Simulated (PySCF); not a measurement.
Gas-phase reaction: 4 SnI2 + 2 F2O ⇌ 2 SnI4 + O2 + 2 SnF2

Energies from PySCF (xtb for GFN2), thermal terms from the rigid-rotor harmonic-oscillator model, ideal gas at 1 bar. † marks an energy on the PBE0/def2-TZVP geometry and frequencies; other levels use their own. MP2 freezes the core. Open shells (unrestricted): O2 (multiplicity 3); the rest are closed-shell singlets. GFN2 has no spin-polarisation term. B3LYP is the form with VWN-RPA correlation. I, Sn: scalar-relativistic def2 core potential, no spin-orbit coupling. MP2 isn't extrapolated to the basis-set limit; its ΔH°(298 K) is -1382.6 kJ in def2-SVP and -1379.5 kJ in def2-TZVPP. The harmonic model lacks anharmonicity and excited electronic states, which grow with temperature; levels with a mode under 35 cm⁻¹ are left out. Soft modes under 120 cm⁻¹ make the harmonic entropy rough for SnI2, SnI4.

ΔH° and ΔS° at 298 K: B3LYP/def2-TZVP† -1205 kJ, -207 J/K; BLYP/def2-TZVP† -1118 kJ, -207 J/K; GFN2-xTB -486 kJ, -169 J/K; M06-2X/def2-TZVP† -1343 kJ, -207 J/K; MP2/def2-SVP† -1383 kJ, -207 J/K; PBE/def2-TZVP† -1145 kJ, -207 J/K.

**Question.** With the heat capacities included, give log10 K (1 bar) at 600, 800, 1000, 1200, 2500 K from B3LYP/def2-TZVP†, BLYP/def2-TZVP†, GFN2-xTB, M06-2X/def2-TZVP†, MP2/def2-SVP†, PBE/def2-TZVP†.

**Answer.** 
```json
[
 {"T (K)": "600", "B3LYP/def2-TZVP†": "94.4", "BLYP/def2-TZVP†": "86.8", "GFN2-xTB": "33.8", "M06-2X/def2-TZVP†": "106.4", "MP2/def2-SVP†": "109.8", "PBE/def2-TZVP†": "89.2"},
 {"T (K)": "800", "B3LYP/def2-TZVP†": "68.4", "BLYP/def2-TZVP†": "62.7", "GFN2-xTB": "23.4", "M06-2X/def2-TZVP†": "77.4", "MP2/def2-SVP†": "79.9", "PBE/def2-TZVP†": "64.5"},
 {"T (K)": "1000", "B3LYP/def2-TZVP†": "52.8", "BLYP/def2-TZVP†": "48.2", "GFN2-xTB": "17.3", "M06-2X/def2-TZVP†": "60.0", "MP2/def2-SVP†": "62.1", "PBE/def2-TZVP†": "49.7"},
 {"T (K)": "1200", "B3LYP/def2-TZVP†": "42.5", "BLYP/def2-TZVP†": "38.7", "GFN2-xTB": "13.2", "M06-2X/def2-TZVP†": "48.5", "MP2/def2-SVP†": "50.2", "PBE/def2-TZVP†": "39.9"},
 {"T (K)": "2500", "B3LYP/def2-TZVP†": "15.9", "BLYP/def2-TZVP†": "14.1", "GFN2-xTB": "3.0", "M06-2X/def2-TZVP†": "18.8", "MP2/def2-SVP†": "19.6", "PBE/def2-TZVP†": "14.7"}
]
```
